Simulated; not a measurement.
Breaking a bond: CN, doublet.

UKS-PBE = unrestricted PBE/cc-pVQZ; UKS-B3LYP = unnamed code with unrestricted B3LYP/cc-pVQZ; MRCISD+Q = FIC MRCISD+Q on CASSCF(9,8)/cc-pVQZ, frozen core.

Energies relative to the lowest point of each curve near equilibrium, in kcal/mol; the last columns give the difference from MRCISD+Q:

| R / Å | UKS-PBE | UKS-B3LYP | MRCISD+Q | UKS-PBE − MRCISD+Q | UKS-B3LYP − MRCISD+Q |
|---|---|---|---|---|---|
| 0.86 | 250.5 | 238.7 | 251.0 | -0.5 | -12.3 |
| 0.93 | 126.1 | 117.5 | 126.6 | -0.5 | -9.1 |
| 1.00 | 53.7 | 48.0 | 54.3 | -0.6 | -6.3 |
| 1.04 | 28.8 | 24.6 | 29.3 | -0.6 | -4.7 |
| 1.08 | 12.7 | 10.0 | 13.2 | -0.5 | -3.1 |
| 1.12 | 3.6 | 2.3 | 4.0 | -0.3 | -1.6 |
| 1.16 | 0.0 | 0.0 | 0.1 | -0.1 | -0.1 |
| 1.19 | 0.1 | 1.0 | 0.0 | 0.1 | 1.0 |
| 1.21 | 1.3 | 2.7 | 1.0 | 0.3 | 1.7 |
| 1.29 | 12.5 | 16.0 | 11.4 | 1.1 | 4.6 |
| 1.32 | 18.6 | 22.8 | 17.2 | 1.4 | 5.6 |
| 1.44 | 48.6 | 49.2 | — | — | — |
| 1.56 | 75.1 | 75.5 | — | — | — |
| 1.73 | 109.4 | 109.7 | — | — | — |
| 1.90 | 137.4 | 134.6 | — | — | — |
| 2.09 | 159.6 | 153.7 | — | — | — |
| 2.36 | 179.0 | 168.0 | — | — | — |
| 2.53 | 185.7 | 172.4 | — | — | — |
| 2.81 | 191.7 | 176.2 | — | — | — |
| 3.10 | 194.7 | 178.1 | — | — | — |
| 3.46 | 196.4 | 179.1 | — | — | — |
| 4.08 | 197.4 | 179.8 | — | — | — |
| 4.65 | 197.7 | 179.9 | — | — | — |

UKS-PBE is furthest from MRCISD+Q at 1.32 (1.4 kcal/mol, above); its mean absolute difference over the points is 0.5 kcal/mol.

UKS-B3LYP is furthest from MRCISD+Q at 0.86 (-12.3 kcal/mol, below); its mean absolute difference over the points is 4.6 kcal/mol.

Dashes: no converged value, or the column stops at the first point that the program doubted or that broke a chosen test of continuity, which isn't proof of a fault.

The unrestricted solution behind UKS-PBE, UKS-B3LYP changes between 2.09 and 2.36 Å, which can leave a kink. The unrestricted determinant behind UKS-PBE, UKS-B3LYP is spin-contaminated at 1.73 to 4.65 Å (<S²> up to 2.8, against 0.75 for a pure doublet).
